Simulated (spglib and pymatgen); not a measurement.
LuAu$_{4}$: a form to analyse

A powder of LuAu4 is tetragonal.

Simulated powder pattern, Cu Kα1, λ = 1.54056 Å (kinematic, ideal powder, no thermal factors, no anomalous dispersion; the 18 strongest lines at most, above 1 %, up to 2θ = 90°):

| 2θ (°) | I/Imax (%) |
|---|---|
| 37.08 | 100 |
| 42.73 | 34 |
| 43.77 | 16 |
| 62.02 | 11 |
| 62.83 | 22 |
| 74.52 | 27 |
| 76.00 | 13 |
| 78.98 | 12 |

### Question
What lattice and cell parameters give these lines?

### Answer
Centring I, a = b = 6.686 Å, c = 4.133 Å, α = β = γ = 90.00°. Lines: 37.08° (211)+(121), 42.73° (130)+(310), 43.77° (002), 62.02° (420)+(240), 62.83° (132)+(312), 74.52° (501)+(341), 76.00° (213)+(123), 78.98° (422)+(242). The structure behind the pattern has space group I4/m (No. 87); the lines alone need not fix it.

Structure: Materials Project mp-1068773, relaxed with DFT. Worked out with spglib and pymatgen to 0.01 Å.
